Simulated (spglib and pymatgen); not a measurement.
Film: Ca2Si3Ag, Fmmm (No. 69), a = 8.2900 Å, b = 8.6758 Å, c = 14.3566 Å, α = β = γ = 90.00°.

Substrate: ZnO, P6₃mc (No. 186), a = b = 3.2373 Å, c = 5.2221 Å, α = β = 90.00°, γ = 120.00°; face (110).

**Question.** Find a small coincidence cell for low-index faces of Ca2Si3Ag on ZnO (110), and its misfit.

**Answer.** This is not unique; one that fits is lattice matching after Zur and McGill, cells up to 250 Å², about 3 % in length and 1 % in angle, strain as put on the film; geometry alone, chemistry at the interface ignored.

| film face | film meshes | substrate meshes | area (Å²) | side 1 (Å) | side 2 (Å) | angle (°) | strain 1 (%) | strain 2 (%) |
|---|---|---|---|---|---|---|---|---|
| (100) | none | – | – | – | – | – | – | – |
| (010) | none | – | – | – | – | – | – | – |
| (001) | 4 | 5 | 146.4 | 11.85 | 12.37 | 86.7 | -1.2 | +3.1 |
| (110) | 2 | 6 | 175.7 | 12.37 | 15.32 | 67.9 | +3.1 | -1.5 |

ZnO: The structure is the DFT-relaxed one (GGA, GGA+U or r2SCAN) of Materials Project entry mp-2133.

Structure: Materials Project mp-29570, relaxed with DFT. Worked out with spglib and pymatgen to 0.01 Å.
